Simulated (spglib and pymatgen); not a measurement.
```cif
data_Ir3O12Sr4Zn
_chemical_formula_sum 'Sr4 Zn1 Ir3 O12'
_space_group_name_H-M_alt 'P-1'
_space_group_IT_number 2
_space_group_name_Hall '-P 1'
_cell_length_a 5.64313
_cell_length_b 5.67401
_cell_length_c 7.96441
_cell_angle_alpha 89.569
_cell_angle_beta 89.909
_cell_angle_gamma 89.948
loop_
_space_group_symop_operation_xyz
  'x, y, z'
  '-x, -y, -z'
loop_
_atom_site_label
_atom_site_type_symbol
_atom_site_symmetry_multiplicity
_atom_site_Wyckoff_symbol
_atom_site_fract_x
_atom_site_fract_y
_atom_site_fract_z
_atom_site_occupancy
Sr1 Sr 2 i 0.50280 0.46580 0.24220 1
Sr2 Sr 2 i 0.00960 0.03840 0.75850 1
Zn1 Zn 1 c 0.00000 0.50000 0.00000 1
Ir1 Ir 1 f 0.50000 0.00000 0.50000 1
Ir2 Ir 1 g 0.00000 0.50000 0.50000 1
Ir3 Ir 1 d 0.50000 0.00000 0.00000 1
O1 O 2 i 0.77490 0.20980 0.02960 1
O2 O 2 i 0.29800 0.29900 0.53800 1
O3 O 2 i 0.79840 0.20290 0.46350 1
O4 O 2 i 0.70740 0.72390 0.03250 1
O5 O 2 i 0.42620 0.01260 0.24900 1
O6 O 2 i 0.05990 0.50700 0.25940 1
```

Q: Compute the powder pattern for Cu Kα radiation (λ = 1.54184 Å).

A: Simulated powder pattern, Cu Kα, λ = 1.54184 Å (kinematic, ideal powder, no thermal factors, no anomalous dispersion; the 30 strongest lines at most, above 1 %, up to 2θ = 90°):

| 2θ (°) | d (Å) | I/Imax (%) | hkl |
|---|---|---|---|
| 22.21 | 4.003 | 36 | (110) |
| 22.23 | 3.999 | 35 | (1 -1 0) |
| 22.33 | 3.982 | 34 | (002) |
| 31.54 | 2.837 | 98 | (020) |
| 31.59 | 2.832 | 95 | (112) |
| 31.64 | 2.828 | 96 | (-1 1 2) |
| 31.71 | 2.822 | 99 | (200) |
| 31.78 | 2.816 | 100 | (1 -1 2) |
| 31.80 | 2.814 | 98 | (1 1 -2) |
| 45.31 | 2.001 | 51 | (220) |
| 45.35 | 2.000 | 52 | (2 -2 0) |
| 45.56 | 1.991 | 55 | (004) |
| 56.07 | 1.640 | 17 | (132) |
| 56.12 | 1.639 | 18 | (-1 3 2) |
| 56.25 | 1.636 | 20 | (024) |
| 56.38 | 1.632 | 22 | (312) |
| 56.42 | 1.631 | 38 | (1 -3 2)+(1 3 -2) |
| 56.48 | 1.629 | 22 | (-3 1 2) |
| 56.52 | 1.628 | 22 | (3 -1 2) |
| 56.53 | 1.628 | 21 | (204) |
| 56.56 | 1.627 | 22 | (3 1 -2) |
| 56.62 | 1.626 | 21 | (-2 0 4) |
| 56.68 | 1.624 | 21 | (0 -2 4) |
| 65.84 | 1.418 | 13 | (040) |
| 65.97 | 1.416 | 14 | (224) |
| 66.08 | 1.414 | 14 | (-2 2 4) |
| 66.25 | 1.411 | 15 | (400) |
| 66.40 | 1.408 | 16 | (2 -2 4) |
| 66.45 | 1.407 | 16 | (2 2 -4) |
| 75.25 | 1.263 | 16 | (4 -2 0)+(3 3 -2) |

Coordinates from mp-1218538 of the Materials Project (computed, not measured). Analysis: spglib and pymatgen, 0.01 Å.
